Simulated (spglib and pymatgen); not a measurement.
Input:

```cif
data_B8Os8Pr2
_chemical_formula_sum 'Pr2 B8 Os8'
_space_group_name_H-M_alt 'P 1'
_space_group_IT_number 1
_cell_length_a 7.63021
_cell_length_b 7.63021
_cell_length_c 4.00925
_cell_angle_alpha 90.000
_cell_angle_beta 90.000
_cell_angle_gamma 90.000
loop_
_space_group_symop_operation_xyz
  'x, y, z'
loop_
_atom_site_label
_atom_site_type_symbol
_atom_site_fract_x
_atom_site_fract_y
_atom_site_fract_z
_atom_site_occupancy
Pr1 Pr 0.00000 0.00000 0.00000 1
Pr2 Pr 0.50000 0.50000 0.50000 1
B1 B 0.66534 0.78300 0.11080 1
B2 B 0.71700 0.16534 0.61080 1
B3 B 0.33466 0.21700 0.11080 1
B4 B 0.28300 0.83466 0.61080 1
B5 B 0.83466 0.71700 0.38920 1
B6 B 0.78300 0.33466 0.88920 1
B7 B 0.16534 0.28300 0.38920 1
B8 B 0.21700 0.66534 0.88920 1
Os1 Os 0.14592 0.39367 0.88854 1
Os2 Os 0.10633 0.64592 0.38854 1
Os3 Os 0.85408 0.60633 0.88854 1
Os4 Os 0.89367 0.35408 0.38854 1
Os5 Os 0.35408 0.10633 0.61146 1
Os6 Os 0.39367 0.85408 0.11146 1
Os7 Os 0.64592 0.89367 0.61146 1
Os8 Os 0.60633 0.14592 0.11146 1
```

Task: Find the space group, the conventional cell and the occupied Wyckoff positions.

Result: Tetragonal, point group 4/m, Pearson symbol tP18; the primitive cell holds 18 atoms. Sites, in one of the equivalent choices of origin:

Space group P4₂/n, origin choice 1 (No. 86); a = b = 7.630 Å, c = 4.009 Å, α = β = γ = 90.00°

```tsv
atom	site	symmetry	x	y	z
Pr	2a	-4..	0.0000	0.0000	0.0000
B	8g	1	0.3347	0.2170	0.1108
Os	8g	1	0.6063	0.1459	0.1115
```

Coordinates from mp-1188588 of the Materials Project (computed, not measured). Analysis: spglib and pymatgen, 0.01 Å.
